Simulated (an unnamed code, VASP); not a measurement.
# Cross-check of TaCuSn (TaCuSn in the AlB2 type) between VASP and the unnamed code, part 2 of 3

One calculation is typed for both programs; each brings its own data sets. How far apart do they land? The cell is generated by rule, not measured, and may not be a known phase. The cell is taken from a series of runs on this material, whose earlier steps may have relaxed, scaled, displaced or heated it; both programs get it as it stands.

VASP 6.6.1 and the unnamed code.

So far: The structure; VASP: relaxation of cell and atoms, LDA, pair 1.

The structure was built from a prototype and need not be the compound's stable phase.

## 3. The unnamed code: relaxation of cell and atoms, LDA, pair 1

Level of this step: the unnamed code beside VASP: Kohn-Sham DFT, plane waves, LDA (unnamed code).

The unnamed code runs on its PAW soft_1 files.

The same cell, functional (in two slightly different forms), mesh and smearing now go to the unnamed code, which takes its cutoff from its data sets.

Input file input.yaml:

```yaml
crystal:
  lattice:
    - [4.3831043201, 0.0, 0.0]
    - [-2.1915521601, 3.7958796887, 0.0]
    - [0.0, 0.0, 2.9332785838]
  atoms:
    - { symbol: Ta, position: [0.0, 0.0, 0.0] }
    - { symbol: Sn, position: [0.3333333333, 0.6666666667, 0.5] }
    - { symbol: Cu, position: [0.6666666667, 0.3333333333, 0.5] }
kpoints:
  mp_grid: { grid: [9, 9, 10] }
hamiltonian:
  xc: lda
  pseudopotentials: { kind: paw, paw: { folder: soft_1 }, xc_functional: pbe }
scf:
  occupations: { method: methfessel_paxton, width: 0.2 }
output:
  forces: true
  stress: true
  eigenvalues: true
relax:
  adjacent_minimum: "off"
  f_tol: 0.001
  max_steps: 60
  cell: { stress_tol: 0.01 }
```

The run is started by

```sh
$ dft run input.yaml --threads 4 --pin off --max-ram 12288MiB --backend cpu --events-out ev --progress --plain --runs-dir out
```

Numbers of over 12 decimals in the logs are rounded to 6 here.

What it wrote:

```text
Engine: dft, aarch64-unknown-linux-gnu
Pseudopotentials: kind: paw
Pseudopotential: Ta, paw, valence charge 13, recommended cutoff 420 eV (normal), soft_1/Ta.paw
Pseudopotential: Sn, paw, valence charge 14, recommended cutoff 420 eV (normal), soft_1/Sn.paw
Pseudopotential: Cu, paw, valence charge 19, recommended cutoff 420 eV (normal), soft_1/Cu.paw
Functional definition: SPW92
  exchange = slater_x
  correlation = pw_c
Crystal: 3 atoms, lattice volume = 48.803 Å³
Basis set: ecut = 420 eV, 963 PW (Γ)
Bands: 28, of which v1, the nominal top of the filled ones, is band 23 counted from 1 (22 counted from 0)
Symmetry: 12 space group operations
Space group: P-6m2 (ITA 187), of the structure as read, at distance tolerance 3.7e-5 Å
k-points: 72 of 810 (time reversal used)
Non-local potential: Ta, projectors of the file, l = 0: 3, l = 1: 2, l = 2: 2, l = 3: 1
Non-local potential: Sn, projectors of the file, l = 0: 2, l = 1: 2, l = 2: 2, l = 3: 1
Non-local potential: Cu, projectors of the file, l = 0: 3, l = 1: 2, l = 2: 3, l = 3: 1
PAW form: soft (Blöchl's): semilocal exchange-correlation on the pseudo side does not see the compensation charge
PAW frozen core: Ta, regenerated for the run's functional, and the local potential with it (the file was generated under x = pbe(κ = 0.804, μ = 0.219515), c = pbe(β = 0.066725))
PAW frozen core: Sn, regenerated for the run's functional, and the local potential with it (the file was generated under x = pbe(κ = 0.804, μ = 0.219515), c = pbe(β = 0.066725))
PAW frozen core: Cu, regenerated for the run's functional, and the local potential with it (the file was generated under x = pbe(κ = 0.804, μ = 0.219515), c = pbe(β = 0.066725))
PAW one-centre angular grid: Ta, 590 points (default); XC on 64 Gauss nodes
PAW one-centre angular grid: Sn, 590 points (default); XC on 64 Gauss nodes
PAW one-centre angular grid: Cu, 590 points (default); XC on 64 Gauss nodes
Initial density: superposition of atomic densities (chi_scale 0.1, normalization cell, long waves kept (reshape's long-wave potential 0.00 eV rms))
Initial wavefunctions: pseudopotential atomic-orbital guess
Functional: x = slater, c = lda
SCF iter   1: F=—  HF=-22124.566240 eV  |F-HF|=—  |Δ(HF+E_count)|=         —  Δρ=5.51e-1  dr2=1.28e2  ethr=3.10e-3  ⟨swp⟩=5.1  Hψ=7179  notcnv=0
preconditioner: auto → none  [metal: Δε(μ)=0.002 eV  Ē_g=11.489 eV  σ=0.200 eV  W_gap=0.01  n_scr=8 (ndim 8)  ℏωp=29.1 eV  f_vac=0.000  D(μ)=6.09/eV (n_scr^D=82)  sad-step TF]
SCF iter   2: F=—  HF=-22121.013433 eV  |F-HF|=—  |Δ(HF+E_count)|=    3.55e0  S|Δr|=    0.00e0  Δρ=2.95e-1  dr2=4.01e1  ethr=3.10e-3  ⟨swp⟩=2.7  Hψ=4466  notcnv=0
SCF iter   3: F=—  HF=-22119.248334 eV  |F-HF|=—  |Δ(HF+E_count)|=    1.77e0  S|Δr|=    0.00e0  Δρ=1.65e-1  dr2=1.12e1  ethr=3.10e-3  ⟨swp⟩=2.3  Hψ=3248  notcnv=0
SCF iter   4: F=—  HF=-22118.566811 eV  |F-HF|=—  |Δ(HF+E_count)|=   6.82e-1  S|Δr|=    0.00e0  Δρ=8.48e-2  dr2=3.30e0  ethr=3.10e-3  ⟨swp⟩=2.0  Hψ=2923  notcnv=0  defer=3
SCF iter   5: F=—  HF=-22118.192762 eV  |F-HF|=—  |Δ(HF+E_count)|=   3.74e-1  S|Δr|=    0.00e0  Δρ=3.17e-2  dr2=3.62e-1  ethr=3.10e-3  ⟨swp⟩=2.1  Hψ=2691  notcnv=0  defer=4
SCF iter   6: F=—  HF=-22118.154304 eV  |F-HF|=—  |Δ(HF+E_count)|=   3.85e-2  S|Δr|=    0.00e0  Δρ=1.41e-2  dr2=9.12e-2  ethr=7.87e-4  ⟨swp⟩=1.0  Hψ=2449  notcnv=0  defer=6
SCF iter   7: F=—  HF=-22118.141619 eV  |F-HF|=—  |Δ(HF+E_count)|=   1.27e-2  S|Δr|=    0.00e0  Δρ=1.72e-3  dr2=5.03e-4  ethr=1.98e-4  ⟨swp⟩=1.8  Hψ=2364  notcnv=0  defer=6
SCF iter   8: F=—  HF=-22118.141766 eV  |F-HF|=—  |Δ(HF+E_count)|=   1.47e-4  S|Δr|=    0.00e0  Δρ=1.03e-3  dr2=5.70e-4  ethr=1.09e-6  ⟨swp⟩=2.0  Hψ=3351  notcnv=0  defer=6
SCF iter   9: F=—  HF=-22118.141672 eV  |F-HF|=—  |Δ(HF+E_count)|=   9.45e-5  S|Δr|=    0.00e0  Δρ=1.32e-4  dr2=7.92e-6  ethr=1.09e-6  ⟨swp⟩=1.9  Hψ=2283  notcnv=0  defer=6
SCF iter  10: F=—  HF=-22118.141675 eV  |F-HF|=—  |Δ(HF+E_count)|=   3.30e-6  S|Δr|=    0.00e0  Δρ=6.34e-6  dr2=2.13e-8  ethr=2.17e-10  ⟨swp⟩=5.8  Hψ=10422  notcnv=0
SCF iter  11: F=-22118.141675 eV  HF=-22118.141675 eV  |F-HF|=2.79e-9  |Δ(HF+E_count)|=   6.18e-9  S|Δr|=    0.00e0  Δρ=2.29e-6  dr2=2.58e-9  ethr=4.62e-11  ⟨swp⟩=2.5  Hψ=7123  notcnv=0
SCF 1 converged in 11 iterations: F = -22118.141675 eV  dr2 = 2.58e-9
  greatest PAW one-centre occupation: 1.000 electrons in one spin orbital (limit 2), on the Cu atom at site 2 (counted from 0), in its partial waves of l = 0
relax step   1: F+E_penalty+E_count = -22118.14167507 eV  Δ(F+E_penalty+E_count) = +0.000e0 eV  max|allowed force component| = 6.168e-17 eV/Å  Δτ_max = 0.0000 Å  P = -0.009 GPa  Ω = 48.803 Å³  (11 SCF iters, dr2 threshold 1.00e-7 eV, accepted)
[...]
relax step   2: F+E_penalty+E_count = -22118.14167788 eV  Δ(F+E_penalty+E_count) = -2.813e-6 eV  max|allowed force component| = 1.264e-16 eV/Å  Δτ_max = 0.0000 Å  P = +0.043 GPa  Ω = 48.788 Å³  energy of the carried Pulay correction = +3.199e-6 eV  (4 SCF iters, dr2 threshold 5.19e-9 eV, rejected (line search))
[...]
relax step   3: F+E_penalty+E_count = -22118.14167658 eV  Δ(F+E_penalty+E_count) = -1.510e-6 eV  max|allowed force component| = 8.327e-17 eV/Å  Δτ_max = 0.0000 Å  P = -0.010 GPa  Ω = 48.804 Å³  energy of the carried Pulay correction = -2.502e-7 eV  (7 SCF iters, accepted)
[...]
relax step   4: F+E_penalty+E_count = -22118.14167754 eV  Δ(F+E_penalty+E_count) = -9.602e-7 eV  max|allowed force component| = 1.126e-16 eV/Å  Δτ_max = 0.0000 Å  P = +0.003 GPa  Ω = 48.800 Å³  energy of the carried Pulay correction = +6.213e-7 eV  (4 SCF iters, dr2 threshold 3.01e-10 eV, accepted)
[...]
relax step   5: F+E_penalty+E_count = -22118.14167519 eV  Δ(F+E_penalty+E_count) = +2.346e-6 eV  max|allowed force component| = 9.406e-17 eV/Å  Δτ_max = 0.0000 Å  P = +0.003 GPa  Ω = 48.800 Å³  stress off target by 2.96e-3 GPa  SCF on the basis re-selected at this cell (its energy is not comparable with the rows above)  (5 SCF iters)
basis re-selected at this cell: Δ(F+E_penalty+E_count) = +2.346e-6 eV, ΔP = +0.000 GPa vs the last step (what re-selecting the basis moved, of the pressure what is left beyond the Pulay correction that the steps carried, after the strain that the cell walked since its last selection, with what the two solves' SCF thresholds leave and, on support functions, any second-order correction that the steps lacked; it is no m [...]
SCF converged after 5 iterations
Stability not checked: this state was not tested for a lower state beside it, because cold or Methfessel-Paxton smearing, or corrected tetrahedra, fill the levels in a way that the test cannot read (fill_not_monotonic; see scf.lower_state_search)
Free energy (F): -22118.141675 eV
Harris-Foulkes:  -22118.141675 eV  (|F-HF|=3.64e-12)
Internal energy: -22118.142457 eV  (E = F + TS)
E sigma→0 (E₀):  -22118.141871 eV
Entropy (-TS):   0.000782 eV (0.261 meV/atom)
Fermi energy:    17.622547 eV
--- Per-component energies (eV) ---
  E_band       = -479.444935
  E_kinetic    = 831.452934
  E_local      = -6439.241659  (includes V_loc(G=0)·N_el)
  E_nonlocal   = 1035.994454
  E_hartree    = 2837.845778
  E_xc         = -514.817644
  E_vxc        = -407.804827  (∫ρ·V_xc dr)
  E_paw        = -14028.962166  (= ΣΔE_a)
  E_vpaw       = -1175.538660  (= ΣTr[D̂ρ^β])
  E_aug_tail   = 0.001222  (compensation charges beyond the density's cutoff)
  E_ewald      = -5841.548925
  E_core_change = 1.133549  (= ΣΔE_core)
  E_smearing   = 0.000782  (= −TS)
  E_closure    = 0.000000  (closes the sum)
  Σ components = -22118.141675   (vs F -22118.141675, Δ=0.00e0)
--- Forces (eV/Å), atoms counted from 1 ---
  atom   1  Ta     0.00000000     0.00000000     0.00000000
  atom   2  Sn     0.00000000    -0.00000000     0.00000000
  atom   3  Cu    -0.00000000     0.00000000    -0.00000000
  max |Σ_I F_I| component: 5.09e-17 eV/Å
--- Stress (GPa, compression-positive) ---
        0.002880      -0.000000      -0.000000
       -0.000000       0.002880      -0.000000
       -0.000000      -0.000000       0.002963
  P = ⅓ Tr σ = 0.0029 GPa (0.029 kbar)
--- Band table (eV; the first three rows and the last of 72) ---
  k-point 0: bands = [... 19 lower, 14.6518, 14.6518, 15.1277, 18.0595, 20.0711, 20.0711, 20.2540, 20.2540, ... 1 higher]
  k-point 1: bands = [... 19 lower, 14.8857, 14.8857, 15.4458, 18.1513, 18.8753, 18.8753, 21.5338, 21.5338, ... 1 higher]
  k-point 2: bands = [... 19 lower, 15.4157, 15.4157, 16.1272, 17.7945, 17.7945, 18.3621, 19.7437, 22.8032, ... 1 higher]
  k-point 71: bands = [... 19 lower, 14.4162, 15.1557, 15.6070, 15.9695, 18.1841, 19.7810, 19.7862, 20.1547, ... 1 higher]
--- Relaxed structure (4 steps of the walk, 3 accepted, 1 SCFs on fresh bases) ---
  F+E_penalty+E_count = -22118.14167519 eV   max|allowed force component| = 9.406e-17 eV/Å   (the final SCF, on the basis selected at the relaxed cell)
  cell:  # Å, volume = 48.7998 Å³
    - [4.383470, 2.88700603236715e-11, 0]
    - [-2.191735, 3.796197, 0]
    - [0, 0, 2.932590]
  atoms:
    - { symbol: Ta, position: [0, 0, 0] }
    - { symbol: Sn, position: [0.333333, 0.666667, 0.5] }
    - { symbol: Cu, position: [0.666667, 0.333333, 0.5] }
```

Run time: 17 s. Hardware: 4 threads of Arm Neoverse V1, shared host; peak memory 0.46 GiB.

## 4. Comparison

Known differences besides the potentials themselves: the data sets hold 46 valence electrons in the unnamed code (on its PAW soft_1 files) and 36 in VASP; the cutoff is 420 eV in the unnamed code and 600 eV in VASP; VASP's log shows a relativistic correction to its local exchange, the unnamed code's none; the unnamed code adds a Pulay correction to the stress that steers its cell, VASP none. Total energies have different zeros and are not compared.

The two programs side by side:

```tsv
quantity	unnamed code	VASP	difference
volume (Å³)	48.80	48.97	-0.34 %
edge a after relaxation, in the typed setting (Å)	4.383	4.388	-0.10 %
edge c after relaxation, in the typed setting (Å)	2.933	2.936	-0.13 %
```

## 5. VASP: relaxation of cell and atoms, LDA, pair 2

The relaxed volume is the usual yardstick between codes: in a stiff, nearly cubic crystal its relative difference is about their pressure difference at one cell divided by the bulk modulus.

Input file INCAR:

```
SYSTEM = TaCuSn
PREC = Accurate
ENCUT = 600
EDIFF = 1E-07
NELM = 120
ISMEAR = 0
SIGMA = 0.1
LREAL = .FALSE.
ALGO = Normal
GGA = PW92
NBANDS = 24
LASPH = .TRUE.
LORBIT = 11
LWAVE = .FALSE.
LCHARG = .FALSE.
ISIF = 3
IBRION = 2
NSW = 80
EDIFFG = -0.005
GGA_COMPAT = .FALSE.
NELMIN = 4
KPAR = 2
```

Input file POSCAR:

```
TaCuSn
1.0
    4.3893870000      0.0000000000      0.0000000000
   -2.1946940000      3.8013210000      0.0000000000
    0.0000000000      0.0000000000      2.9251440000
Ta Sn Cu
1 1 1
Direct
    0.0000000000      0.0000000000      0.0000000000
    0.3333333333      0.6666666667      0.5000000000
    0.6666666667      0.3333333333      0.5000000000
```

Input file KPOINTS:

```
Automatic mesh
0
Gamma
9 9 10
0 0 0
```

PAW data sets: Ta_pv, Sn_d and Cu (LDA family, release 64).

The run is started by

```sh
$ mpirun -np 2 vasp_std
```

What it wrote:

```text
[banner, memory and clock lines left out]
running    2 mpi-ranks, on    1 nodes
[...]
[... a notice as in an earlier step ...]

 LDA part: xc-table for (Slater(with rela. corr.)+PW92), standard interpolation
 POSCAR, INCAR and KPOINTS ok, starting setup
[...]
entering main loop
       N       E                     dE             d eps       ncg     rms          rms(c)
DAV:   1     0.320855065564E+03    0.32086E+03   -0.19765E+04  3568   0.262E+03
DAV:   2     0.654506959065E+01   -0.31431E+03   -0.30684E+03  3504   0.535E+02
DAV:   3    -0.227774693636E+02   -0.29323E+02   -0.28620E+02  4464   0.156E+02
DAV:   4    -0.236955460788E+02   -0.91808E+00   -0.90548E+00  3792   0.280E+01
[...]
DAV:  14    -0.214919469758E+02    0.55784E-06   -0.17435E-05  5024   0.494E-02    0.136E-02
DAV:  15    -0.214919460411E+02    0.93472E-06   -0.29607E-06  4920   0.370E-02    0.137E-03
DAV:  16    -0.214919460686E+02   -0.27499E-07   -0.28111E-07  2784   0.470E-03
   1 F= -.21491946E+02 E0= -.21487759E+02  d E =-.214919E+02
[... from here on, the cycles between the ionic steps are left out ...]
   2 F= -.21492048E+02 E0= -.21487878E+02  d E =-.101725E-03
   3 F= -.21492437E+02 E0= -.21488261E+02  d E =-.490703E-03
   4 F= -.21492547E+02 E0= -.21488401E+02  d E =-.110527E-03
 trial-energy change:   -0.000111  1 .order   -0.000111   -0.000233    0.000010
 step:   0.8678(harm=  0.8683)  dis= 0.00000  next Energy=   -21.492548 (dE=-0.111E-03)
 reached required accuracy - stopping structural energy minimisation
```

OUTCAR, selected parts (step 5):

```text
  Total        0.0029307      0.0029307     -0.0030642     -0.0000000      0.0000000      0.0000000
  in kB        0.0958900      0.0958900     -0.1002581     -0.0000000      0.0000000      0.0000000
  external PRESSURE =       0.0305073 kB  Pullay stress =       0.0000000 kB

 POSITION                                       TOTAL-FORCE (eV/Angst)
 -----------------------------------------------------------------------------------
      0.00000      0.00000      0.00000         0.000000      0.000000      0.000000
     -0.00000      2.53328      1.46843        -0.000000     -0.000000      0.000000
      2.19389      1.26664      1.46843        -0.000000      0.000000      0.000000
 -----------------------------------------------------------------------------------
    total drift:                               -0.000006     -0.000002     -0.000000

  FREE ENERGIE OF THE ION-ELECTRON SYSTEM (eV)
  ---------------------------------------------------
  free  energy   TOTEN  =       -21.4925472993 eV

  energy  without entropy=      -21.4842537355  energy(sigma->0) =      -21.48840052

[... 2 parts as in an earlier step ...]

[... 2 further parts left out ...]
[key lines of the parts left out:]
E-fermi :   9.2657
```

## 6. The unnamed code: relaxation of cell and atoms, LDA, pair 2

The same cell, functional (in two slightly different forms), mesh and smearing now go to the unnamed code, which takes its cutoff from its data sets.

The cell is taken from a series of runs on this material, whose earlier steps may have relaxed, scaled, displaced or heated it; both programs get it as it stands.

input.yaml, the sections that differ from step 3:

```yaml
crystal:
  lattice:
    - [4.3893873078, 0.0, 0.0]
    - [-2.1946936539, 3.8013209156, 0.0]
    - [0.0, 0.0, 2.9251443384]
  atoms:
    - { symbol: Ta, position: [0.0, 0.0, 0.0] }
    - { symbol: Sn, position: [0.3333333333, 0.6666666667, 0.5] }
    - { symbol: Cu, position: [0.6666666667, 0.3333333333, 0.5] }
scf:
  occupations: { method: gaussian, width: 0.1 }
relax:
  adjacent_minimum: "off"
  f_tol: 0.005
  max_steps: 80
  cell: { stress_tol: 0.05 }
# kpoints, hamiltonian, output: as in step 3
```

The run is started by

```sh
$ dft run input.yaml --threads 4 --pin off --max-ram 12288MiB --backend cpu --events-out ev --progress --plain --runs-dir out
```

What it wrote:

```text
[...]
Crystal: 3 atoms, lattice volume = 48.807 Å³
Basis set: ecut = 420 eV, 963 PW (Γ)
Bands: 28, of which v1, the nominal top of the filled ones, is band 23 counted from 1 (22 counted from 0)
Symmetry: 12 space group operations
[...]
k-points: 72 of 810 (time reversal used)
[...]
--- Relaxed structure (4 steps of the walk, 4 accepted, 1 SCFs on fresh bases) ---
[...]
cell:  # Å, volume = 48.8031 Å³
    - [4.383104, 0.0, 0.0]
    - [-2.191552, 3.795880, 0.0]
    - [0.0, 0.0, 2.933279]
  atoms:
    - { symbol: Ta, position: [0, 0, 0.0] }
    - { symbol: Sn, position: [0.333333, 0.666667, 0.500000] }
    - { symbol: Cu, position: [0.666667, 0.333333, 0.500000] }
[key lines of the parts left out:]
SCF converged after 8 iterations
Free energy (F): -22118.146723 eV
Fermi energy:    17.620095 eV
P = ⅓ Tr σ = 0.0005 GPa (0.005 kbar)
```

It took 17 s on 4 threads of Arm Neoverse V1, shared host; peak memory 0.46 GiB.

## 7. Side by side

What differs besides the data sets and the points named for the pairs above, as far as they apply: the data sets hold 46 valence electrons in the unnamed code (on its PAW soft_1 files) and 36 in VASP. Total energies have different zeros and are not compared.

Compared:

```tsv
quantity	unnamed code	VASP	difference
volume (Å³)	48.80	48.97	-0.33 %
edge a after relaxation, in the typed setting (Å)	4.383	4.388	-0.11 %
edge c after relaxation, in the typed setting (Å)	2.933	2.937	-0.12 %
```

(Part 2 of 3 ends here.)

[Lines on the potential files, build, host, timing and source positions are cut from VASP's logs without a mark.]

[Logs are printed without paths, hosts, clocks, repeated set-up lines and the standing remarks that a program may print on its own settings, such as how far it seeks lower states.]

[Hosts, paths, dates, database ids (printed as entryN), source tags and the programs' standing remarks are cut or masked in the printed files.]

[VASP runs that did not converge can be left out without a line of their own.]
